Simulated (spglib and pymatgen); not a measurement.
Film: Tb(CuGe)2, I4/mmm (No. 139), a = b = 4.0321 Å, c = 10.2505 Å, α = β = γ = 90.00°.

Substrate: Ge, Fd-3m, origin choice 1 (No. 227), a = b = c = 5.6749 Å, α = β = γ = 90.00°; face (111).

How well do low-index faces of Tb(CuGe)2 match Ge (111)? Give a small common cell within about 3 % in length and 1 % in angle.

This is not unique; one that fits is lattice matching after Zur and McGill, cells up to 250 Å², about 3 % in length and 1 % in angle, strain as put on the film; geometry alone, chemistry at the interface ignored.

```
film face  film meshes  substrate meshes  area (Å²)  side 1 (Å)  side 2 (Å)  angle (°)  strain 1 (%)  strain 2 (%)
---------  -----------  ----------------  ---------  ----------  ----------  ---------  ------------  ------------
(001)                7                 8      111.6        4.01       27.80       90.0          -0.5          -1.5
(100)                2                 6       83.7        4.01       20.85       90.0          -0.5          +1.7
(110)             none                 –          –           –           –          –             –             –
(101)                7                11      153.4        4.01       38.28       87.0          -0.5          -0.8
```

Ge: Structure: Materials Project mp-32, relaxed with DFT.

The structure is the DFT-relaxed one (GGA, GGA+U or r2SCAN) of Materials Project entry mp-4521. Analysis: spglib and pymatgen, 0.01 Å.
